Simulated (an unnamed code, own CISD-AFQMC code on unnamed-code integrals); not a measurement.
HN, SMILES `[NH]` (lower triplet) (charge 0, multiplicity 3). The linear singlet lies higher and needs more than one determinant, so no gap is given.

Cartesian coordinates (Å):
```xyz
2

N      0.5208     0.0000     0.0000
H     -0.5208     0.0000     0.0000
```
Charge 0, spin multiplicity 3.

Frozen-core correlation energies in cc-pVDZ at a geometry from B3LYP-D3(BJ)/def2-TZVP, on an HF energy of -54.96647 Ha (<S^2> = 2.01). Wave-function levels are from the unnamed code, the walk from an own CISD-AFQMC code on the unnamed code integrals (time step 0.005/Ha, trial state from CCSD amplitudes, largest double 0.05).

| level | correlation energy (mHa) |
|---|---|
| MP2 | -103.8 |
| CCSD | -123.5 |
| CCSD(T) | -125.0 |
| CCSDTQ | -125.4 |

### Question
What correlation energy does phaseless AFQMC give, and where does it lie among these levels?

### Answer
-125.3 ± 0.1 mHa (one standard error). AFQMC minus each level: MP2 -21.4 mHa, CCSD -1.8 mHa, CCSD(T) -0.3 mHa, CCSDTQ +0.1 mHa.
